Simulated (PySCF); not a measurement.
Gas-phase reaction: CH3Cl + 3 CH2Cl → CCl4 + 3 CH3

Method: PySCF energies plus ideal-gas RRHO corrections (1 bar). † marks an energy on the PBE0/def2-TZVP geometry and frequencies; other levels use their own. Open shells (unrestricted): CH2Cl (multiplicity 2), CH3 (multiplicity 2); the rest are closed-shell singlets. B3LYP is the form with VWN-RPA correlation. CH2Cl: computed as isolated molecules; such fragments, hydroxides, amides, oligomers or adducts are transient or little studied in the gas.

r2SCAN/def2-TZVP† gives ΔH°(298 K) = 87 kJ.

### Question
What do PBE0/def2-TZVP, ωB97M-V/def2-TZVP†, B3LYP/def2-TZVP† give?

### Answer
PBE0/def2-TZVP: 107 kJ; ωB97M-V/def2-TZVP†: 89 kJ; B3LYP/def2-TZVP†: 113 kJ. For scale, ΔH°(298 K) is 87 kJ at this level, 89 kJ at ωB97M-V/def2-TZVP†, and runs from 49 to 141 kJ over the 20 levels computed.
